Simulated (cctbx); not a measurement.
**Accept or mend?**

Cell a = 7.2400 Å, b = 7.2400 Å, c = 11.5750 Å, α = 90.00°, β = 90.00°, γ = 120.00°; space group P6_3mc (no. 186).

Simulated single-crystal data (cctbx): Mo Kα, λ = 0.71073 Å, to d = 0.8 Å, 70 % of the full sphere, strongest reflection 5000 counts, noise from counting, a 4 % proportional error and a noise floor of 8 counts (s.d.); no absorption, and some extinction, which the refinements don't model.

An anisotropic refinement with weights 1/σ² prints:

```text
Rint 0.071, 447 unique reflections to 0.80 A
cycle     R1     wR2    GooF  max shift (A)
   1  0.2026  0.4132   8.727   0.02070
   3  0.0864  0.2118   4.473   0.00001
final R1 0.0865 wR2 0.2118 GooF 4.473  parameters 27  data/parameter 16.6
atom        x        y        z      Ueq    occ   su(xyz)  su(Uiso or U11)
Co1    0.33333  0.66667  0.48464  -0.0229  1.000  0.00049  0.0011  NPD
Mo1    0.16413  0.32826  0.21051   0.0234  1.000  0.00080  0.0015
S1     0.15974  0.31948  0.60664   0.0053  1.000  0.00205  0.0031
S2     0.48347  0.51653  0.32708   0.0022  1.000  0.00068  0.0028  NPD
S3     0.33333  0.66667  0.10109   0.0035  1.000  0.00116  0.0052
S4     0.00000  0.00000  0.31079   0.0010  1.000  0.00119  0.0043  NPD
difference map: max 6.94 min -7.00 rms 0.69
Q1    0.3333  0.6667  0.4991    2    7.06  0.17 A from Co1
Q2    0.9993  0.4997  0.4046    6    2.71  0.92 A from S2
Q3    0.3333  0.6667  0.2251    2    2.00  1.44 A from S3
Q4    0.3333  0.6667  0.3000    2    1.87  1.91 A from S2
Q5    0.3333  0.6667  0.3557    2    1.81  1.49 A from Co1
Q6    0.0946  0.5473  0.4499    6    1.74  1.47 A from S2
```

**Question.** Can this result stand? If not, what is the likely fault?

Mend it. The fault: elements exchanged: Mo1 is Co and Co1 is Mo. Against the right model at the same level, R1 goes from 0.0216 to 0.0865 and GooF from 0.94 to 4.47, U of Co1 shrinks from 0.0048 to -0.0229 Å², U of Mo1 swells from 0.0069 to 0.0234 Å², the top difference peak, 7.1 e/Å³, lies on Co1, a hole of -7.0 e/Å³ opens and Co1, S2 and S4 go non-positive-definite. Mo1 has 15 electrons too many and its U swells to shed them, as expected; Co1 has 15 electrons too few and its U shrinks to make up, as expected.

The compound is Co3MoS8. The right model at the same level gives:

```text
Rint 0.071, 447 unique reflections to 0.80 A
cycle     R1     wR2    GooF  max shift (A)
   1  0.0224  0.0459   0.970   0.00219
   2  0.0216  0.0444   0.938   0.00000
final R1 0.0216 wR2 0.0444 GooF 0.938  parameters 27  data/parameter 16.6
atom        x        y        z      Ueq    occ   su(xyz)  su(Uiso or U11)
Mo1    0.33333  0.66667  0.48444   0.0048  1.000  0.00007  0.0003
Co1    0.16429  0.32858  0.21037   0.0069  1.000  0.00017  0.0003
S1     0.15946  0.31891  0.60762   0.0103  1.000  0.00041  0.0007
S2     0.48383  0.51617  0.32615   0.0079  1.000  0.00015  0.0006
S3     0.33333  0.66667  0.10278   0.0097  1.000  0.00026  0.0011
S4     0.00000  0.00000  0.31046   0.0091  1.000  0.00028  0.0009
Flack x: 0.07(4)
Hooft y: 0.086(35)  Bijvoet pairs: 210
difference map: max 0.56 min -0.92 rms 0.17
Q1    0.0855  0.1710  0.8721    6    0.58  1.29 A from S4
Q2    0.9920  0.1774  0.2875   12    0.58  1.34 A from S4
Q3    0.0777  0.5388  0.4510    6    0.54  1.47 A from S2
Q4    0.0487  0.0974  0.2334    6    0.53  1.08 A from S4
Q5    0.0667  0.1333  0.4282    6    0.51  1.60 A from S4
Q6    0.1935  0.5967  0.0532    6    0.50  1.05 A from S3
```

This is a model crystal, built by substitution and not relaxed, with assumed displacement parameters.

Wall times of the underlying runs (cctbx, Co3MoS8), all on 1 thread of Arm Neoverse V2, shared host:

| run | wall time |
| --- | --- |
| refinement | 0.39 s |
| refinement (altered settings) | 0.42 s |

[Middle refinement cycles are left out of these outputs.]

[Logs are printed without paths, hosts, clocks, repeated set-up lines and the standing remarks that a program may print on its own settings, such as how far it seeks lower states.]
